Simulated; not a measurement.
Potential energy curve for C10H12Mo, singlet. The Mo1–H23 bond (Mo1 also carries C, C, C, C, C, C, C, C, C, C, H; H23 carries nothing else) is stretched with both fragments frozen at the PBE0/def2-SVP, def2 effective core potentials past Kr optimised geometry.

Levels of theory: RKS-PBE = unnamed code with restricted PBE/def2-SVP, def2 effective core potentials past Kr; UKS-PBE0 = unrestricted PBE0/def2-SVP, def2 effective core potentials past Kr.

Energies relative to the lowest point of each curve near equilibrium, in mEh:

```tsv
R / Å	RKS-PBE
1.38	37.6
1.48	14.9
1.64	0.7
1.68	0.0
1.71	0.0
1.78	1.6
1.89	7.1
2.01	15.8
2.24	35.7
2.74	76.6
3.09	98.3
3.55	118.8
```

Task: What does UKS-PBE0 give at the same points?

Result: 1.38: 35.3; 1.48: 13.3; 1.64: 0.4; 1.68: 0.0; 1.71: 0.3; 1.78: 2.4; 1.89: 8.9; 2.01: 18.6; 2.24: 40.4; 2.74: 83.9; 3.09: 99.1; 3.55: 107.4 (mEh).

The restricted form behind RKS-PBE keeps the bonding electrons paired and can't separate into open-shell fragments. The unrestricted determinant behind UKS-PBE0 is spin-contaminated at 2.74 to 4.81 Å (<S²> up to 1.0, against 0.00 for a pure singlet).
